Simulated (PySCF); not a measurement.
diethyl selenide (C$_{4}$H$_{10}$Se), singlet, geometry from GFN2-xTB. Base run: PySCF with BLYP/3-21G.

Input for PySCF:
```python
from pyscf import gto, scf, dft

mol = gto.Mole()
mol.atom = '''
    C     2.62892039    0.23995088   -0.51478422
    C     1.16401912    0.57806850   -0.70732806
    Se    0.02879009   -0.45852966    0.54022977
    C    -1.64661099    0.55551763    0.29044847
    C    -2.27190143    0.36080923   -1.07626607
    H     2.94412614    0.47055598    0.50108124
    H     2.80360625   -0.81927688   -0.69543420
    H     3.23817379    0.81636807   -1.20901691
    H     0.96930729    1.63217152   -0.50031535
    H     0.83921483    0.34076194   -1.72181483
    H    -1.40987483    1.60456133    0.47919061
    H    -2.30937647    0.19595360    1.07908233
    H    -2.46853572   -0.69337127   -1.25921341
    H    -1.61788681    0.73245917   -1.86215767
    H    -3.21417997    0.90374736   -1.13163449
'''
mol.basis = '3-21g'
mol.verbose = 4
mol.build()

mf = dft.RKS(mol)
mf.xc = 'blyp'
mf.kernel()
mf.analyze()
```

The base run was repeated with changes; each row names its change, and settings that it needs were set with it.

```csv
change,ΔE vs base (µEh),SCF cycles,outcome
base,0.0,10,converged
init_guess = sap,0.0,14,converged
conv_tol = 1e-7,0.0,8,converged
conv_tol = 1e-4,0.5,6,converged
level_shift = 1.0 (with mf.max_cycle = 100),0.0,33,converged
level_shift = 0.1 (with mf.max_cycle = 100),0.0,9,converged
conv_tol = 1e-6,0.0,7,converged
conv_tol_grad = 1e-7,0.0,13,converged
diis_space = 2,0.0,23,converged
DIIS = EDIIS,-,50,not converged
init_guess = atom,0.0,11,converged
conv_tol_grad = 1e-3,0.0,10,converged
DIIS = ADIIS,0.0,14,converged
```
